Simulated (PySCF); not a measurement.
Gas-phase reaction: 2 GaCl + GaF3 = Cl2 + 3 GaF

Energies from PySCF (xtb for GFN2), thermal terms from the rigid-rotor harmonic-oscillator model, ideal gas at 1 bar. † marks an energy on the PBE0/def2-TZVP geometry and frequencies; other levels use their own. MP2 and CCSD(T) freeze the core. 6-31G* has spherical d functions here. All species are closed-shell singlets. B3LYP is the form with VWN-RPA correlation. Ga: all electrons, no relativistic terms. MP2 isn't extrapolated to the basis-set limit; its ΔH°(298 K) is 403.1 kJ in def2-SVP and 377.8 kJ in def2-TZVPP. CCSD(T) isn't extrapolated to the basis-set limit; its ΔH°(298 K) is 370.1 kJ in def2-SVP and 353.0 kJ in def2-TZVPP. The harmonic model lacks anharmonicity and excited electronic states, which grow with temperature; levels with a mode under 35 cm⁻¹ are left out.

```csv
level,"ΔE electronic, kJ","ΔH°(298 K), kJ","ΔS°(298 K), J/K","ΔG°(1800 K), kJ"
B3LYP/6-31G*,315,311,133,84
B3LYP/def2-TZVP†,298,294,133,65
BLYP/def2-TZVP†,267,262,133,33
CCSD(T)/def2-SVP†,374,370,133,141
CCSD(T)/def2-TZVPP†,357,353,133,124
GFN2-xTB,36,32,123,-175
HF/def2-TZVP†,379,375,133,146
MP2/def2-SVP†,408,403,133,174
PBE0/def2-TZVP,333,329,133,100
LDA/def2-TZVP†,324,320,133,91
```
ΔH° is lowest at GFN2-xTB and highest at MP2/def2-SVP†. No reference value is set beside these.
